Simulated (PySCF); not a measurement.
Gas-phase reaction: C₆H₆ + 3 H₂O → 3 CH₃CHO (ethanal)

Energies from PySCF, thermal terms from the rigid-rotor harmonic-oscillator model, ideal gas at 1 bar. The comparison is the NASA 1993 polynomial table, which mixes measured and estimated data. † marks an energy on the PBE0/def2-TZVP geometry and frequencies. All species are closed-shell singlets.

M06-2X/def2-TZVP† gives ΔH°(298 K) = 108.0 kJ.

Problem. What does PBE/def2-TZVP† give, and where does the table lie?

Solution. PBE/def2-TZVP†: 81.2 kJ. Table: 144.0 kJ.
